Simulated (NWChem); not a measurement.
```tsv
	SMILES	formula	geometry optimised at
A	O1C(C#N)=C[SiH2]1	C3H3NOSi	PBE0/def2-SVP
B	C#C[SiH2]N=C=O	C3H3NOSi	PBE0/def2-SVP
C	C(C1[SiH2]OC=1)#N	C3H3NOSi	PBE0/def2-SVP
D	C#C[SiH2]OC#N	C3H3NOSi	PBE0/def2-SVP
```

Problem. Rank by dipole moment, lowest first, as NWChem gives it at LDA (Slater exchange, VWN5)/def2-TZVP. Flexible species stand in one conformer each, which need not be the lowest.

Solution. B (2.30 D), C (4.14 D), A (4.56 D), D (4.98 D)
